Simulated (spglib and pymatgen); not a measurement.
Simulated powder pattern, Cu Kα, λ = 1.54184 Å (kinematic, ideal powder, no thermal factors, no anomalous dispersion; the 14 strongest lines at most, above 1 %, up to 2θ = 90°):

| 2θ (°) | I/Imax (%) |
|---|---|
| 28.15 | 11 |
| 31.63 | 68 |
| 34.73 | 100 |
| 37.54 | 37 |
| 40.46 | 29 |
| 42.79 | 15 |
| 42.85 | 15 |
| 52.01 | 10.0 |
| 56.24 | 17 |
| 56.37 | 22 |
| 60.35 | 11 |
| 67.78 | 19 |
| 67.89 | 9.0 |
| 69.91 | 13 |

Problem. Pick the candidate that matches the pattern.
(A) ErSnPt, P-62m (No. 189), a = b = 7.4340 Å, c = 3.9815 Å, α = β = 90.00°, γ = 120.00°
(B) TbAgSn, P6₃mc (No. 186), a = b = 4.7079 Å, c = 7.4443 Å, α = β = 90.00°, γ = 120.00°
(C) DyAgSn, P6₃mc (No. 186), a = b = 4.6948 Å, c = 7.4114 Å, α = β = 90.00°, γ = 120.00°
(D) ErAgSn, P-62m (No. 189), a = b = 7.3199 Å, c = 4.4587 Å, α = β = 90.00°, γ = 120.00°

Solution. D, ErAgSn, P-62m (No. 189), a = b = 7.3199 Å, c = 4.4587 Å, α = β = 90.00°, γ = 120.00°

Other candidates: ErSnPt, DFT-relaxed, Materials Project mp-1079826; TbAgSn, DFT-relaxed, Materials Project mp-31422; DyAgSn, DFT-relaxed, Materials Project mp-21198.

Structure: Materials Project mp-13265, relaxed with DFT. Analysis: spglib and pymatgen, 0.01 Å.
